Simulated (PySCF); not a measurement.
Gas-phase reaction: 2 (CH3)2SiCl2 → 2 SiH2Cl2 + C4H8 (cyclic)

Method: PySCF energies plus ideal-gas RRHO corrections (1 bar). † marks an energy on the PBE0/def2-TZVP geometry and frequencies; other levels use their own. 6-31G* has spherical d functions here. All species are closed-shell singlets. B3LYP is the form with VWN-RPA correlation.

```csv
level,"ΔH°(298 K), kJ"
B3LYP/def2-TZVP†,304
HF/6-31G*,[?]
PBE0/def2-SVP†,309
PBE0/def2-TZVP,[?]
ωB97X-V/def2-TZVP†,320
```

Task: What belongs in the gaps?

Result: 
- HF/6-31G*, ΔH°(298 K), kJ: 283
- PBE0/def2-TZVP, ΔH°(298 K), kJ: 317
